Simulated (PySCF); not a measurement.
Gas-phase reaction: 6 AlH(CH3)2 ⇌ 4 Al(CH3)3 + Al2H6

Energies from PySCF, thermal terms from the rigid-rotor harmonic-oscillator model, ideal gas at 1 bar. † marks an energy on the PBE0/def2-TZVP geometry and frequencies; other levels use their own. All species are closed-shell singlets. AlH(CH3)2, Al2H6: computed as isolated molecules; such fragments, hydroxides, amides, oligomers or adducts are transient or little studied in the gas.

PBE/def2-TZVP† gives ΔH°(298 K) = -140 kJ.

Task: What do r2SCAN/def2-TZVP†, PBE/def2-SVP, HF/def2-TZVP† give?

Result: r2SCAN/def2-TZVP†: -153 kJ; PBE/def2-SVP: -140 kJ; HF/def2-TZVP†: -100 kJ. For scale, ΔH°(298 K) is -140 kJ at this level, -139 kJ at ωB97M-V/def2-TZVP†, and runs from -175 to -91 kJ over the 18 levels computed.
